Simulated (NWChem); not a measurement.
Molecule: C2H5N3Si; SMILES C(/C=N/[SiH2]N)#N

```xyz
11

N     -0.3851     3.5810     0.1132
C     -0.0623     2.4793    -0.0686
C      0.3656     1.1151    -0.3327
N     -0.0310     0.1482     0.3876
Si     0.4591    -1.5338     0.0935
N     -0.8626    -2.6091    -0.1397
H      1.0446     1.0267    -1.1967
H      1.3066    -1.5933    -1.1321
H      1.1965    -1.9281     1.3151
H     -1.3359    -2.6439    -1.0345
H     -1.5084    -2.7945     0.6188
```
Atoms are numbered in this order, from 1.

Computed with NWChem. Coordinates come from a B3LYP/6-31G* (spherical d) optimisation. Total energies of different functionals are on different scales.

| level | energy (Ha) | highest occupied level (eV) | orbital gap (eV) | dipole (D) |
|---|---|---|---|---|
| PBE/def2-TZVP | -532.6333 | -6.47 | 3.06 | 3.81 |
| B3LYP/def2-TZVP | -533.1030 | -7.70 | 5.05 | 3.84 |
| LDA (Slater exchange, VWN5)/def2-TZVP | -529.8703 | -6.61 | 2.94 | 3.91 |
| PBE0/def2-TZVP | -532.6645 | -7.93 | 5.49 | 3.85 |
| TPSSh/def2-TZVP | -533.1031 | -7.14 | 4.26 | 3.83 |
| CAM-B3LYP/def2-TZVP | -532.9695 | ___ | ___ | 3.88 |

### Question
Some entries are withheld; supply them.

### Answer

- CAM-B3LYP/def2-TZVP, highest occupied level (eV): -9.38
- CAM-B3LYP/def2-TZVP, orbital gap (eV): 8.11
